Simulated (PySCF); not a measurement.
Gas-phase reaction: GeH3Cl + HCl = GeH4 + Cl2

Method: PySCF energies plus ideal-gas RRHO corrections (1 bar). † marks an energy on the PBE0/def2-TZVP geometry and frequencies; other levels use their own. 6-31G* has spherical d functions here. All species are closed-shell singlets. B3LYP is the form with VWN-RPA correlation. Ge: all electrons, no relativistic terms.

| level | ΔH°(298 K), kJ |
|---|---|
| B3LYP/def2-TZVP† | ? |
| HF/6-31G* | ? |
| M06-2X/def2-TZVP† | 246 |
| PBE/def2-TZVP† | 220 |
| r2SCAN/def2-TZVP† | 238 |
| LDA/def2-TZVP† | ? |

Question: Fill in the missing entries.

Answer: 
- B3LYP/def2-TZVP†, ΔH°(298 K), kJ: 227
- HF/6-31G*, ΔH°(298 K), kJ: 262
- LDA/def2-TZVP†, ΔH°(298 K), kJ: 220
